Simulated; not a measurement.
A self-consistent single point of YP (P1, 2 atoms in the cell) with the unnamed code.

Level of theory: LDA (PW92), default PAW files made with PBE (plane waves; the unnamed code).

```xyz
2
Lattice="3.3384 0.0000 0.0000 0.0000 3.3384 0.0000 0.0000 0.0000 3.3384" Properties=species:S:1:pos:R:3 pbc="T T T"
Y     -0.0256    -0.0902    -0.0124
P      1.6948     1.7594     1.6816
```

Reference input (self-consistent single point, DFT, LDA (PW92), plane waves, default PAW files made with PBE): basis.ecutwfc = 420 eV; kpoints.mp_grid.grid = 10 10 10; kpoints.mp_grid.shift = 0.5 0.5 0.5; hamiltonian.xc = lda; hamiltonian.pseudopotentials = {kind: paw} (the program's default PAW files); scf.occupations.method = methfessel_paxton; scf.occupations.width = 0.136 eV. This run's input differs from it in these lines:

```diff
@@ -13,3 +13,3 @@
   mp_grid:
-    grid: [10, 10, 10]
+    grid: [8, 8, 8]
     shift: [0.5, 0.5, 0.5]
```

Output, abridged:

```
SCF iter   1: F=—  HF=-4473.803419 eV  |F-HF|=—  |Δ(HF+E_count)|=         —  Δρ=7.07e-3  dr2=1.15e-2  ethr=1.77e-3  ⟨swp⟩=5.2  Hψ=18370  notcnv=0
all-band conjugate gradients solve this SCF's bands
preconditioner: auto → none
SCF iter   2: F=—  HF=-4473.800499 eV  |F-HF|=—  |Δ(HF+E_count)|=   2.92e-3  S|Δr|=    0.00e0  Δρ=3.10e-3  dr2=1.25e-3  ethr=7.16e-5  ⟨swp⟩=1.2  Hψ=5232  notcnv=0
SCF iter   3: F=—  HF=-4473.800466 eV  |F-HF|=—  |Δ(HF+E_count)|=   3.31e-5  S|Δr|=    0.00e0  Δρ=5.65e-4  dr2=4.03e-5  ethr=7.81e-6  ⟨swp⟩=1.9  Hψ=4375  notcnv=0
SCF iter   4: F=—  HF=-4473.800473 eV  |F-HF|=—  |Δ(HF+E_count)|=   7.56e-6  S|Δr|=    0.00e0  Δρ=4.55e-5  dr2=1.15e-6  ethr=2.52e-7  ⟨swp⟩=1.5  Hψ=3910  notcnv=0
SCF iter   5: F=-4473.800473 eV  HF=-4473.800473 eV  |F-HF|=4.68e-8  |Δ(HF+E_count)|=   3.00e-7  S|Δr|=    0.00e0  Δρ=1.50e-5  dr2=8.41e-8  ethr=6.25e-10  ⟨swp⟩=6.7  Hψ=15533  notcnv=0
SCF 1 converged in 5 iterations: F = -4473.800473 eV  dr2 = 8.41e-8
Stability not checked (fill_not_monotonic)
Free energy (F): -4473.800473 eV
Internal energy: -4473.802017 eV  (E = F + TS)
E sigma→0 (E₀):  -4473.800859 eV
Entropy (-TS):   0.001544 eV (0.772 meV/atom)
Fermi energy:    12.534059 eV
--- Forces (eV/Å), atoms counted from 1 ---
  atom   1  Y      0.19602995     0.57793620     0.09623132
  atom   2  P     -0.19602291    -0.57790406    -0.09622992
--- Stress (GPa, compression-positive) ---
        8.641125       0.420360       0.068323
        0.420361       5.716451       0.205789
        0.068322       0.205789       8.846713
  P = ⅓ Tr σ = 7.7348 GPa (77.348 kbar)
  The stress holds the Pulay correction. Without it, at fixed plane waves, as pw.x and ABINIT print it: P = 7.7093 GPa
```

The run converged in 5 iterations. Against the reference run the free energy falls by 4.6 meV/atom, the pressure goes from 7.61 to 7.73 GPa and the largest force goes from 0.598 to 0.618 eV/Å.

The starting cell was generated: these elements placed on a structure prototype, without a prior relaxation; it need not be a known phase or ordering of this composition. Its atoms were displaced at random. With a pressure of about 8 GPa the cell is away from its equilibrium volume at this level. The unnamed code's pressure includes its estimate of the finite-basis (Pulay) stress.

Keys are those of the unnamed code.
